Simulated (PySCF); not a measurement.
C2H11FSi3. Atoms are numbered in the order given.

```xyz
17

F     -2.0626     1.8909    -0.0029
C     -1.5080     0.6193     0.2724
Si    -2.3660    -0.6380    -0.8719
Si     0.3852     0.7666     0.0923
C      1.2127    -0.8762     0.5092
Si     3.1010    -0.8770     0.4388
H     -1.7471     0.3638     1.3230
H     -2.0274    -0.3352    -2.2903
H     -3.8415    -0.5645    -0.6846
H     -1.8862    -2.0108    -0.5331
H      0.8598     1.8427     1.0086
H      0.6933     1.1607    -1.3117
H      0.8412    -1.6504    -0.1848
H      0.9036    -1.1850     1.5237
H      3.5638    -0.4985    -0.9283
H      3.6521     0.1070     1.4158
H      3.6400    -2.2293     0.7681
```
Charge 0, spin multiplicity 1.

Coordinates come from a B3LYP-D3(BJ)/def2-SVP optimisation. The structure was generated by enumeration; whether it is a known compound was not checked. One conformer was computed; it need not be the lowest.

Level of theory: PySCF with PBE0/pcSseg-1.

GIAO shieldings, no solvent; atoms listed in one row are averaged. δ = σ(ref) − σ: ¹⁹F against CFCl3 (σ = 167.2 ppm); ¹³C against TMS (σ = 186.3 ppm); ²⁹Si against TMS (σ = 352.7 ppm); ¹H against TMS (σ = 31.56 ppm), references at their B3LYP-D3(BJ)/def2-TZVP geometries, non-relativistic.

| nucleus | atoms | count | δ (ppm) |
|---|---|---|---|
| ¹⁹F | F1 | 1 | -299.2 |
| ¹³C | C2 | 1 | 80.8 |
| ¹³C | C5 | 1 | -12.2 |
| ²⁹Si | Si4 | 1 | -34.5 |
| ²⁹Si | Si6 | 1 | -67.2 |
| ²⁹Si | Si3 | 1 | -68.5 |
| ¹H | H7 | 1 | 5.16 |
| ¹H | H11 | 1 | 4.68 |
| ¹H | H12 | 1 | 4.48 |
| ¹H | H8, H9, H10 | 3 | 4.32 |
| ¹H | H15, H16, H17 | 3 | 4.28 |
| ¹H | H13, H14 | 2 | -0.07 |
